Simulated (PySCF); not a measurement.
SMILES C=CC[SiH2]c1ccco1 at its GFN2-xTB optimised geometry (Å):

```
19

C     -1.8707    -3.6109     1.1716
C     -1.5699    -2.8859     0.1091
C     -0.5911    -1.7679     0.0955
Si    -1.4887    -0.0842     0.0028
C     -0.1824     1.2584     0.0000
C      1.1880     1.2584     0.0000
C      1.5988     2.6092     0.0000
C      0.4507     3.3414    -0.0002
O     -0.6227     2.5407    -0.0001
H     -1.3899    -3.4447     2.1221
H     -2.6024    -4.3999     1.1393
H     -2.0712    -3.0727    -0.8318
H      0.0678    -1.8709    -0.7684
H      0.0284    -1.8076     0.9921
H     -2.2809     0.0028    -1.2316
H     -2.3684     0.0829     1.1653
H      1.8212     0.3943     0.0005
H      2.6024     2.9834     0.0003
H      0.2769     4.3999     0.0005
```

Computed with PySCF with PBE/def2-SVP. Cells within 0.4 Å of a nucleus heavier than hydrogen are left out (blank, or x).

Map of the log10 of the electron density (e/bohr³), floored at −4 on the plane z = 0.0 Å:

```
|000000000000000000000000000|
|000000000000011000000000000|
|000000000000233210000000000|
|000000000002456421000000000|
|000000000013588642210000000|
|000000000024688754432000000|
|00000000024678x877764100000|
|00000000146899x988974200000|
|00000000147xx878x8864100000|
|000000012468987888642000000|
|000000123457xx8xx7531000000|
|0000002345679x8x97531000000|
|000001346687877788631000000|
|0000013568x8765577530000000|
|000001346797754444310000000|
|000000235678765322100000000|
|000000134578x86420000000000|
|000000235678x86420000000000|
|000000246888775310000000000|
|0000002478x8653200000000000|
|000000246787532000000000000|
|000000245665431000000000000|
|000000234444310000000000000|
|000000123332100000000000000|
|000000011110000000000000000|
|000000000000000000000000000|
|000000000000000000000000000|
```
Scale: ten equal steps from -4.00 (start of '0') to -0.126 (end of '9'), in the order '0123456789'; x runs from -6.50 to 6.50, y from -6.50 (bottom) to 6.50 (top).
